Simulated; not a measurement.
## How fast states decay through SnSO

A new crystal, SnSO: structure, gap and complex bands. It is built by putting O for part of the S in the SnS2 structure of space group P6_3mc, with the volume rescaled by atomic radii. The parent structure comes from the Materials Project.

Main program and level: unnamed code; r2SCAN DFT, plane waves, PAW files, in the first sound run; inputs show where later runs differ.

The structure was built from a prototype and need not be the compound's stable phase.

## Step 1: Starting point

Symmetry: P3m1, No. 156, trigonal system. The conventional cell has a = 3.457 Å, b = 3.457 Å, c = 11.604 Å, α = 90.00°, β = 90.00°, γ = 120.00°. Nearest to Sn lie 6 O at 2.42 Å. Nearest to Sn lie 6 S at 2.42 Å. Nearest to O lie 3 Sn at 2.42 Å. S has 3 Sn at 2.42 Å nearest. Nearest to O lie 3 Sn at 2.42 Å. It derives from SnS2. O for part of the S in the SnS2 structure of space group P6_3mc. Farther neighbours and most contacts between anions are not listed.

## Step 2: Cell and atoms at rest

The substituted atoms don't fit the parent's cell, so cell and atoms relax together. A small smearing keeps the run stable in case the gap closes on the way.

File input.yaml:

```yaml
crystal:
  lattice:
    - [3.4567956416, 0.0, 0.0]
    - [-1.7283978208, 2.9936728413, 0.0]
    - [0.0, 0.0, 11.6036454178]
  atoms:
    - { symbol: Sn, position: [0.3333333333, 0.6666666667, 0.62501007] }
    - { symbol: Sn, position: [0.6666666667, 0.3333333333, 0.12501007] }
    - { symbol: O, position: [0.6666666667, 0.3333333333, 0.74340412] }
    - { symbol: S, position: [0.3333333333, 0.6666666667, 0.24340412] }
    - { symbol: S, position: [0.0, 0.0, 0.00658781] }
    - { symbol: O, position: [0.0, 0.0, 0.50658781] }
kpoints:
  mp_grid: { grid: [8, 8, 2] }
scf:
  occupations: { method: gaussian, width: 0.03 }
hamiltonian:
  xc: r2scan
output:
  forces: true
  stress: true
relax:
  f_tol: 0.02
  max_steps: 60
  cell: {}
```

The run is started by

```console
$ dft run input.yaml --threads 2 --pin off --max-ram 4096MiB --backend cpu --events-out ev --progress --plain --runs-dir out
```

Numbers of over 12 decimals in the logs are rounded to 6 here.

What it wrote:

```text
Engine: dft, x86_64-unknown-linux-gnu
Pseudopotentials: kind: paw
Pseudopotential: Sn, paw, valence charge 14, recommended cutoff 500 eV (meta_gga), Sn.paw
Pseudopotential: O, paw, valence charge 6, recommended cutoff 500 eV (meta_gga), O.paw
Pseudopotential: S, paw, valence charge 6, recommended cutoff 500 eV (meta_gga), S.paw
Functional definition: r2SCAN
  parameter k0 = 0.174
  parameter k1 = 0.065
  parameter a1 = 4.9479
  exchange = r2scan_x(k0 = k0, k1 = k1, a1 = a1)
  correlation = r2scan_c
Crystal: 6 atoms, lattice volume = 120.081 Å³
Basis set: ecut = 500 eV, 3055 PW (Γ), exchange–correlation on 108×108×360 points (64 copies of the dense FFT grid, shifted against one another)
Bands: 32, of which v1, the nominal top of the filled ones, is band 26 counted from 1 (25 counted from 0)
Symmetry: 6 space group operations
Space group: P3m1 (ITA 156), of the structure as read, at distance tolerance 4.9e-5 Å
k-points: 20 of 128 (time reversal used)
Non-local potential: Sn, projectors of the file, l = 0: 2, l = 1: 2, l = 2: 2, l = 3: 2
Non-local potential: O, projectors of the file, l = 0: 2, l = 1: 2, l = 2: 1
Non-local potential: S, projectors of the file, l = 0: 2, l = 1: 2, l = 2: 2
PAW form: soft (Blöchl's): semilocal exchange-correlation on the pseudo side does not see the compensation charge
PAW frozen core: Sn, regenerated for the run's functional (the file was generated under x = pbe(κ = 0.804, μ = 0.219515), c = pbe(β = 0.066725))
PAW frozen core: O, regenerated for the run's functional (the file was generated under x = pbe(κ = 0.804, μ = 0.219515), c = pbe(β = 0.066725))
PAW frozen core: S, regenerated for the run's functional (the file was generated under x = pbe(κ = 0.804, μ = 0.219515), c = pbe(β = 0.066725))
PAW one-centre angular grid: Sn, 590 points (default); XC on 249 of its mesh's 2787 points in the sphere
PAW one-centre angular grid: O, 302 points (default); XC on 160 Gauss nodes
PAW one-centre angular grid: S, 302 points (default); XC on 160 Gauss nodes
Initial density: superposition of atomic densities (neutral atoms: chi_scale 0, normalization atom), corrected by the library's trained network
Initial wavefunctions: pseudopotential atomic-orbital guess
Functional: x = r2scan, c = r2scan; τ floored in thin density (d = 2e-4 eV/Å³)
SCF iter   1: F=—  HF=-15023.710769 eV  |F-HF|=—  |Δ(HF+E_count)|=         —  Δρ=8.00e-3  dr2=2.24e-1  dr2_τ=6.94e-2  ethr=1.77e-3  ⟨swp⟩=7.5  Hψ=3062  notcnv=0  defer=2
preconditioner: auto → Resta (q_TF=auto, 2.373 Å⁻¹)  ε∞=3.0  [insulator: Δε(μ)=0.844 eV  Ē_g=17.080 eV  σ=0.030 eV  W_gap=1.00  n_scr=38 (ndim 8)  ℏωp=24.4 eV  f_vac=0.123  D(μ)=0.00/eV (n_scr^D=0)  ε∞_Penn≈3.0]
SCF iter   2: F=—  HF=-15023.741657 eV  |F-HF|=—  |Δ(HF+E_count)|=   3.09e-2  Δρ=4.83e-3  dr2=6.84e-2  dr2_τ=9.11e-4  ethr=4.30e-4  ⟨swp⟩=2.9  Hψ=1145  notcnv=0  defer=35
SCF iter   3: F=—  HF=-15023.725156 eV  |F-HF|=—  |Δ(HF+E_count)|=   1.65e-2  Δρ=4.60e-3  dr2=2.40e-2  dr2_τ=3.07e-3  ethr=1.32e-4  ⟨swp⟩=3.1  Hψ=1160  notcnv=0  defer=16
automatic band count: iteration 3 solves 31 bands in place of 32: the levels show a gap, and the empty bands left out lie too high to hold charge; the band table lists the bands solved (type scf.n_extra_bands for more)
SCF iter   4: F=—  HF=-15023.720079 eV  |F-HF|=—  |Δ(HF+E_count)|=   5.08e-3  Δρ=1.00e-3  dr2=1.94e-3  dr2_τ=8.70e-5  ethr=4.62e-5  ⟨swp⟩=2.0  Hψ=1095  notcnv=0  defer=14
SCF iter   5: F=—  HF=-15023.720657 eV  |F-HF|=—  |Δ(HF+E_count)|=   5.78e-4  Δρ=1.83e-3  dr2=6.76e-3  dr2_τ=4.07e-4  ethr=3.73e-6  ⟨swp⟩=2.3  Hψ=992  notcnv=0  defer=14
SCF iter   6: F=—  HF=-15023.720110 eV  |F-HF|=—  |Δ(HF+E_count)|=   5.48e-4  Δρ=5.08e-4  dr2=5.75e-4  dr2_τ=3.65e-5  ethr=3.73e-6  ⟨swp⟩=2.0  Hψ=929  notcnv=0  defer=14
SCF iter   7: F=—  HF=-15023.720059 eV  |F-HF|=—  |Δ(HF+E_count)|=   5.06e-5  Δρ=1.39e-4  dr2=3.69e-5  dr2_τ=7.40e-7  ethr=1.11e-6  ⟨swp⟩=1.4  Hψ=649  notcnv=0  defer=14
SCF iter   8: F=—  HF=-15023.720064 eV  |F-HF|=—  |Δ(HF+E_count)|=   4.93e-6  Δρ=2.47e-5  dr2=1.15e-6  dr2_τ=6.71e-8  ethr=7.09e-8  ⟨swp⟩=2.0  Hψ=851  notcnv=0  defer=14
SCF iter   9: F=—  HF=-15023.720064 eV  |F-HF|=—  |Δ(HF+E_count)|=   2.79e-7  Δρ=7.69e-6  dr2=1.01e-7  dr2_τ=3.64e-9  ethr=2.20e-9  ⟨swp⟩=2.0  Hψ=857  notcnv=0  defer=14
SCF iter  10: F=-15023.720064 eV  HF=-15023.720064 eV  |F-HF|=1.69e-8  |Δ(HF+E_count)|=   4.10e-8  Δρ=3.49e-6  dr2=2.44e-8  dr2_τ=1.66e-9  ethr=1.92e-10  ⟨swp⟩=5.0  Hψ=2161  notcnv=0
SCF 1 converged in 10 iterations: F = -15023.720064 eV  dr2 = 2.44e-8
  greatest PAW one-centre occupation: 0.993 electrons in one spin orbital (limit 2), on the Sn atom at site 1 (counted from 0), in its partial waves of l = 2
relax step   1: F+E_penalty+E_count = -15023.72006425 eV  Δ(F+E_penalty+E_count) = +0.000e0 eV  max|allowed force component| = 4.038e0 eV/Å  Δτ_max = 0.0000 Å  P = -2.060 GPa  Ω = 120.081 Å³  (10 SCF iters, dr2 threshold 1.00e-7 eV, accepted)
Crystal: 6 atoms, lattice volume = 118.634 Å³
Basis set: ecut = 500 eV, 3041 PW (Γ), exchange–correlation on 108×108×360 points (64 copies of the dense FFT grid, shifted against one another)
Initial density: handed on by an earlier stage of this run
Initial wavefunctions: those handed on with the density
iter 1 solved again at ethr=7.30e-4 eV; its pass at ethr=3.10e-3 eV (dr2=3.79e-1 eV) is discarded
SCF iter   1: F=—  HF=-15025.343305 eV  |F-HF|=—  |Δ(HF+E_count)|=         —  Δρ=2.45e-2  dr2=3.77e-1  dr2_τ=2.73e0  ethr=7.30e-4  ⟨swp⟩=1.0  Hψ=3592  notcnv=0
automatic band count: iteration 1 solves 30 bands in place of 32: the levels show a gap, and the empty bands left out lie too high to hold charge; the band table lists the bands solved (type scf.n_extra_bands for more)
preconditioner: auto → Resta (q_TF=auto, 2.378 Å⁻¹)  ε∞=3.3  [insulator: Δε(μ)=0.505 eV  Ē_g=16.389 eV  σ=0.030 eV  W_gap=1.00  n_scr=38 (ndim 8)  ℏωp=24.6 eV  f_vac=0.117  D(μ)=0.00/eV (n_scr^D=0)  ε∞_Penn≈3.3]
SCF iter   2: F=—  HF=-15025.492716 eV  |F-HF|=—  |Δ(HF+E_count)|=   1.49e-1  Δρ=9.32e-3  dr2=6.89e-2  dr2_τ=9.77e-3  ethr=7.24e-4  ⟨swp⟩=3.0  Hψ=1056  notcnv=0
SCF iter   3: F=—  HF=-15025.483627 eV  |F-HF|=—  |Δ(HF+E_count)|=   9.09e-3  Δρ=3.94e-3  dr2=1.93e-2  dr2_τ=7.22e-4  ethr=1.32e-4  ⟨swp⟩=2.6  Hψ=1054  notcnv=0
SCF iter   4: F=—  HF=-15025.481379 eV  |F-HF|=—  |Δ(HF+E_count)|=   2.25e-3  Δρ=9.46e-4  dr2=2.13e-3  dr2_τ=4.16e-5  ethr=3.72e-5  ⟨swp⟩=2.8  Hψ=1091  notcnv=0
SCF iter   5: F=—  HF=-15025.481091 eV  |F-HF|=—  |Δ(HF+E_count)|=   2.89e-4  Δρ=4.50e-4  dr2=5.52e-4  dr2_τ=2.34e-5  ethr=4.10e-6  ⟨swp⟩=2.1  Hψ=912  notcnv=0
[...]
SCF iter   6: F=—  HF=-15026.357362 eV  |F-HF|=—  |Δ(HF+E_count)|=   1.23e-5  Δρ=2.63e-4  dr2=1.03e-4  dr2_τ=7.78e-6  ethr=2.91e-7  ⟨swp⟩=2.0  Hψ=907  notcnv=0
SCF iter   7: F=—  HF=-15026.357351 eV  |F-HF|=—  |Δ(HF+E_count)|=   1.18e-5  Δρ=1.28e-4  dr2=2.26e-5  dr2_τ=1.99e-6  ethr=1.98e-7  ⟨swp⟩=2.0  Hψ=903  notcnv=0
SCF iter   8: F=—  HF=-15026.357349 eV  |F-HF|=—  |Δ(HF+E_count)|=   1.54e-6  Δρ=2.76e-5  dr2=1.14e-6  dr2_τ=3.60e-8  ethr=4.35e-8  ⟨swp⟩=2.0  Hψ=705  notcnv=0
SCF iter   9: F=-15026.357350 eV  HF=-15026.357349 eV  |F-HF|=4.58e-8  |Δ(HF+E_count)|=   5.00e-7  Δρ=5.94e-6  dr2=3.79e-8  dr2_τ=1.92e-9  ethr=1.15e-9  ⟨swp⟩=5.0  Hψ=2220  notcnv=0
SCF 3 converged in 9 iterations: F = -15026.357350 eV  dr2 = 3.79e-8
  greatest PAW one-centre occupation: 0.995 electrons in one spin orbital (limit 2), on the Sn atom at site 0 (counted from 0), in its partial waves of l = 2
relax step   3: F+E_penalty+E_count = -15026.35734951 eV  Δ(F+E_penalty+E_count) = -8.763e-1 eV  max|allowed force component| = 8.791e-1 eV/Å  Δτ_max = 0.1949 Å  P = -1.374 GPa  Ω = 115.532 Å³  energy of the carried Pulay correction = +7.799e-4 eV  (9 SCF iters, dr2 threshold 6.00e-7 eV, accepted)
[...]
relax step   4: F+E_penalty+E_count = -15026.42291322 eV  Δ(F+E_penalty+E_count) = -6.556e-2 eV  max|allowed force component| = 2.653e-1 eV/Å  Δτ_max = 0.1226 Å  P = +0.564 GPa  Ω = 115.832 Å³  energy of the carried Pulay correction = +7.275e-4 eV  (7 SCF iters, dr2 threshold 6.00e-7 eV, accepted)
[...]
relax step   5: F+E_penalty+E_count = -15026.43425063 eV  Δ(F+E_penalty+E_count) = -1.134e-2 eV  max|allowed force component| = 6.362e-2 eV/Å  Δτ_max = 0.0440 Å  P = +0.056 GPa  Ω = 114.323 Å³  energy of the carried Pulay correction = +9.922e-4 eV  (7 SCF iters, dr2 threshold 6.00e-7 eV, accepted)
[...]
relax step   6: F+E_penalty+E_count = -15026.43941788 eV  Δ(F+E_penalty+E_count) = -5.167e-3 eV  max|allowed force component| = 7.296e-2 eV/Å  Δτ_max = 0.0278 Å  P = +0.009 GPa  Ω = 112.489 Å³  energy of the carried Pulay correction = +1.319e-3 eV  (7 SCF iters, dr2 threshold 2.53e-7 eV, accepted)
[...]
relax step   7: F+E_penalty+E_count = -15026.44306626 eV  Δ(F+E_penalty+E_count) = -3.648e-3 eV  max|allowed force component| = 6.745e-2 eV/Å  Δτ_max = 0.0875 Å  P = +0.177 GPa  Ω = 108.612 Å³  energy of the carried Pulay correction = +2.026e-3 eV  (8 SCF iters, dr2 threshold 3.33e-7 eV, accepted)
[...]
relax step   8: F+E_penalty+E_count = -15026.44443633 eV  Δ(F+E_penalty+E_count) = -1.370e-3 eV  max|allowed force component| = 7.796e-3 eV/Å  Δτ_max = 0.0230 Å  P = -0.001 GPa  Ω = 109.681 Å³  energy of the carried Pulay correction = +1.829e-3 eV  (7 SCF iters, dr2 threshold 3.16e-7 eV, accepted)
Basis set: ecut = 500 eV, 2799 PW (Γ), exchange–correlation on 100×100×320 points (64 copies of the dense FFT grid, shifted against one another)
Initial wavefunctions: pseudopotential atomic-orbital guess (no wavefunctions were taken with the density)
iter 1 solved again at ethr=2.34e-7 eV; its pass at ethr=3.10e-3 eV (dr2=1.21e-4 eV) is discarded
SCF iter   1: F=—  HF=-15026.442388 eV  |F-HF|=—  |Δ(HF+E_count)|=         —  Δρ=1.66e-4  dr2=2.82e-6  dr2_τ=1.31e-5  ethr=2.34e-7  ⟨swp⟩=3.1  Hψ=4808  notcnv=0
preconditioner: auto → Resta (q_TF=auto, 2.409 Å⁻¹)  ε∞=3.1  [insulator: Δε(μ)=0.480 eV  Ē_g=17.579 eV  σ=0.030 eV  W_gap=1.00  n_scr=26 (ndim 8)  ℏωp=25.6 eV  f_vac=0.078  D(μ)=0.00/eV (n_scr^D=0)  ε∞_Penn≈3.1]
SCF iter   2: F=—  HF=-15026.442399 eV  |F-HF|=—  |Δ(HF+E_count)|=   1.15e-5  Δρ=8.56e-5  dr2=7.77e-7  dr2_τ=1.14e-6  ethr=5.42e-9  ⟨swp⟩=2.0  Hψ=953  notcnv=0
SCF iter   3: F=—  HF=-15026.442402 eV  |F-HF|=—  |Δ(HF+E_count)|=   2.52e-6  Δρ=1.03e-5  dr2=8.20e-8  dr2_τ=1.53e-8  ethr=1.49e-9  ⟨swp⟩=2.0  Hψ=938  notcnv=0
SCF iter   4: F=—  HF=-15026.442402 eV  |F-HF|=—  |Δ(HF+E_count)|=   9.18e-9  Δρ=1.83e-6  dr2=2.44e-9  dr2_τ=3.44e-10  ethr=1.58e-10  ⟨swp⟩=2.0  Hψ=929  notcnv=0
SCF iter   5: F=—  HF=-15026.442402 eV  |F-HF|=—  |Δ(HF+E_count)|=   3.75e-9  Δρ=1.02e-6  dr2=1.21e-9  dr2_τ=1.15e-10  ethr=4.68e-12  ⟨swp⟩=2.0  Hψ=990  notcnv=0
SCF iter   6: F=—  HF=-15026.442402 eV  |F-HF|=—  |Δ(HF+E_count)|=  1.27e-11  Δρ=5.75e-7  dr2=4.01e-10  dr2_τ=4.12e-11  ethr=2.33e-12  ⟨swp⟩=2.0  Hψ=934  notcnv=0
SCF iter   7: F=-15026.442402 eV  HF=-15026.442402 eV  |F-HF|=1.46e-11  |Δ(HF+E_count)|=  5.46e-12  Δρ=1.57e-7  dr2=3.16e-11  dr2_τ=1.15e-12  ethr=1.00e-12  ⟨swp⟩=4.0  Hψ=2490  notcnv=0
SCF 9 converged in 7 iterations: F = -15026.442402 eV  dr2 = 3.16e-11
relax step   9: F+E_penalty+E_count = -15026.44240177 eV  Δ(F+E_penalty+E_count) = +2.035e-3 eV  max|allowed force component| = 7.719e-3 eV/Å  Δτ_max = 0.0000 Å  P = +0.007 GPa  Ω = 109.681 Å³  stress off target by 8.32e-3 GPa  SCF on the basis re-selected at this cell (its energy is not comparable with the rows above)  (7 SCF iters)
basis re-selected at this cell: Δ(F+E_penalty+E_count) = +2.035e-3 eV, ΔP = +0.009 GPa vs the last step (what re-selecting the basis moved, of the pressure what is left beyond the Pulay correction that the steps carried, after the strain that the cell walked since its last selection, with what the two solves' SCF thresholds leave and, on support functions, any second-order correction that the steps lacked; it is no measure of the basis error at this ecutwfc). The dense FFT grid was sized anew with the basis: this SCF ran on 25×25×80 points, the steps before it on 27×27×90, so part of this shift can come from that change (see relax.cell in the input reference). [rest of the remark cut]
SCF converged after 7 iterations
Free energy (F): -15026.442402 eV
Harris-Foulkes:  -15026.442402 eV  (|F-HF|=1.46e-11)
Internal energy: -15026.442402 eV  (E = F + TS)
E sigma→0 (E₀):  -15026.442402 eV
Fermi energy:    7.314292 eV
--- Per-component energies (eV) ---
  E_band       = -279.817539
  E_kinetic    = 940.363171
  E_local      = -3856.055117  (includes V_loc(G=0)·N_el)
  E_nonlocal   = 91.300413
  E_hartree    = 1975.637351
  E_xc         = -1074.059453
  E_vxc        = -602.551574  (∫ρ·V_xc dr)
  E_paw        = -9875.459664  (= ΣΔE_a)
  E_vpaw       = -839.299167  (= ΣTr[D̂ρ^β])
  E_aug_tail   = 0.001957  (compensation charges beyond the density's cutoff)
  E_vtau       = 35.148086  (kinetic-family band-sum trace: ∫τ·v_τ [+ j·A + Jᵃ·Aᵃ] dr)
  E_ewald      = -3229.358284
  E_core_change = 1.187224  (= ΣΔE_core)
  E_smearing   = -0.000000  (= −TS)
  E_closure    = 0.000000  (closes the sum)
  Σ components = -15026.442402   (vs F -15026.442402, Δ=0.00e0)
--- Forces (eV/Å), atoms counted from 1 ---
  atom   1  Sn     0.00000000    -0.00000000     0.00124708
  atom   2  Sn     0.00000000     0.00000000     0.00424048
  atom   3  O     -0.00000000    -0.00000000    -0.00272489
  atom   4  S      0.00000000     0.00000000    -0.00771889
  atom   5  S      0.00000000    -0.00000000     0.00586749
  atom   6  O      0.00000000     0.00000000    -0.00091346
  max |Σ_I F_I| component: 2.20e-6 eV/Å
--- Stress (GPa, compression-positive) ---
        0.008317       0.000000       0.000000
        0.000000       0.008317       0.000000
        0.000000       0.000000       0.005682
  P = ⅓ Tr σ = 0.0074 GPa (0.074 kbar)
--- Relaxed structure (8 steps of the walk, 8 accepted, 1 SCFs on fresh bases) ---
  F+E_penalty+E_count = -15026.44240177 eV   max|allowed force component| = 7.719e-3 eV/Å   (the final SCF, on the basis selected at the relaxed cell)
  cell:  # Å, volume = 109.6807 Å³
    - [3.418804, 0.0, 0.0]
    - [-1.709402, 2.960771, 0]
    - [0.0, 0, 10.835563]
  atoms:
    - { symbol: Sn, position: [0.333333, 0.666667, 0.624202] }
    - { symbol: Sn, position: [0.666667, 0.333333, 0.125636] }
    - { symbol: O, position: [0.666667, 0.333333, 0.706389] }
    - { symbol: S, position: [0.333333, 0.666667, 0.268376] }
    - { symbol: S, position: [0, 0, -0.017092] }
    - { symbol: O, position: [0, 0, 0.542492] }
```

Elapsed: 37 s, on 2 threads of Intel Xeon 6975P-C (Granite Rapids), shared host; peak memory 0.69 GiB; 72 s of CPU time.

The steps of the relaxation:

```
step  energy less that of the first step (eV)  largest force component (eV/Å)  pressure (GPa)  volume (Å³)
   1                                   0.0000                          4.0378           -2.06       120.08
   2                                  -1.7610                          2.7396           -4.10       118.63
   3                                  -2.6373                          0.8791           -1.37       115.53
   4                                  -2.7028                          0.2653            0.56       115.83
   5                                  -2.7142                          0.0636            0.06       114.32
   6                                  -2.7194                          0.0730            0.01       112.49
   7                                  -2.7230                          0.0674            0.18       108.61
   8                                  -2.7244                          0.0078            0.00       109.68
  9*                                  -2.7223                          0.0077            0.01       109.68
```

Relaxation steps marked * repeat the geometry before them on a plane-wave basis chosen anew for their cell, so energy and pressure can jump there.

Forces are held to the 6 operations that the run works with; a distortion that breaks them can't arise in this run.

```
conventional cell, symmetrised  before   after  change
                         a (Å)   3.457   3.419  -1.1 %
                         b (Å)   3.457   3.419  -1.1 %
                         c (Å)  11.604  10.836  -6.6 %
              volume (Å³/atom)   20.01   18.28  -8.7 %
```

The atoms that moved most (Å, as changes of fractional coordinates times the final cell):

```
atom     dx     dy      dz  length
  O3  0.000  0.000  -0.401   0.401
  O6  0.000  0.000   0.389   0.389
  S4  0.000  0.000   0.271   0.271
  S5  0.000  0.000  -0.257   0.257
 Sn1  0.000  0.000  -0.009   0.009
 Sn2  0.000  0.000   0.007   0.007
```

The relaxed structure:

```xyz
6
Lattice="3.4188 0.0000 0.0000 -1.7094 2.9608 0.0000 0.0000 0.0000 10.8356" Properties=species:S:1:pos:R:3 pbc="T T T"
Sn    0.0000    1.9738    6.7636
Sn    1.7094    0.9869    1.3613
O     1.7094    0.9869    7.6541
S     0.0000    1.9738    2.9080
S     0.0000    0.0000   -0.1852
O     0.0000    0.0000    5.8782
```

This step gave:

- free energy: -15026.4424 eV
- Fermi energy: 7.314 eV
- pressure: 0.007438 GPa

The largest force component on a free atom ends at 0.0077 eV/Å.

(Part 1 of 3 ends here.)

[Logs are printed without paths, hosts, clocks, repeated set-up lines and the standing remarks that a program may print on its own settings, such as how far it seeks lower states.]

[Hosts, paths, dates, database ids (printed as entryN), source tags and the programs' standing remarks are cut or masked in the printed files.]

[New means built here by substitution; the compound itself may be known and measured.]
